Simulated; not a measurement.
**Whose spectrum is this?**

Method: PBE, independent particles, with spin-orbit coupling, line width 0.1 eV (Gaussian); metals get a typed carrier damping. The response is along the first axis of the cell.

```csv
E (eV),Im ε
0.00,0.00
0.50,0.00
1.00,0.00
1.50,0.00
2.00,0.31
2.50,1.08
3.00,1.29
3.50,1.40
4.00,1.52
4.50,1.71
5.00,2.15
5.50,4.61
6.00,6.00
6.50,7.93
7.00,6.45
7.50,6.27
8.00,8.70
8.50,5.30
9.00,7.36
```

Question: To which candidate does it belong?
A. GaN (P6_3mc)
B. GaAs (F-43m)
C. GaP (F-43m)
D. CdS (P6_3mc)

Answer: A. GaN (P6_3mc): least direct gap 1.96 eV, ε∞ = 5.88 along the first axis, strongest peak along the first axis at 7.88 eV. The others: GaP (F-43m), least direct gap 1.80 eV, ε∞ = 10.89 along the first axis, strongest peak along the first axis at 4.48 eV; GaAs (F-43m), least direct gap 0.41 eV, ε∞ = 14.30 along the first axis, strongest peak along the first axis at 4.24 eV; CdS (P6_3mc), least direct gap 1.18 eV, ε∞ = 6.38 along the first axis, strongest peak along the first axis at 6.68 eV.

Wall times in the study that this comes from, which may hold more runs than are used here (cutoff 420 eV), on shared hosts:

| run | level | formula | atoms | k-mesh | dense mesh | hardware | wall time |
| --- | --- | --- | --- | --- | --- | --- | --- |
| SCF and bands | PBE | GaN | 4 | 8×8×5 | – | 4 threads of Intel Xeon Platinum 8488C (Sapphire Rapids) | 1.2 s |
| SCF and optical response | PBE, spin-orbit | GaN | 4 | 8×8×5 | 9×9×5 | 4 threads of Intel Xeon Platinum 8488C (Sapphire Rapids) | 3 min |
| SCF and bands | PBE | GaP | 2 | 7×7×7 | – | 4 threads of Arm Neoverse V2 | 1.4 s |
| SCF and optical response | PBE, spin-orbit | GaP | 2 | 7×7×7 | 10×10×10 | 4 threads of Arm Neoverse V2 | 42 s |
| SCF and bands | PBE | GaAs | 2 | 7×7×7 | – | 4 threads of Intel Xeon Platinum 8488C (Sapphire Rapids) | 2.3 s |
| SCF and optical response | PBE, spin-orbit | GaAs | 2 | 7×7×7 | 8×8×8 | 4 threads of Intel Xeon Platinum 8488C (Sapphire Rapids) | 30 s |
| SCF and bands | PBE | CdS | 4 | 6×6×4 | – | 4 threads of Arm Neoverse N1 | 7.7 s |
| SCF and optical response | PBE, spin-orbit | CdS | 4 | 6×6×4 | 9×9×4 | 4 threads of Arm Neoverse N1 | 25 min |

[Logs are printed without paths, hosts, clocks, repeated set-up lines and the standing remarks that a program may print on its own settings, such as how far it seeks lower states.]
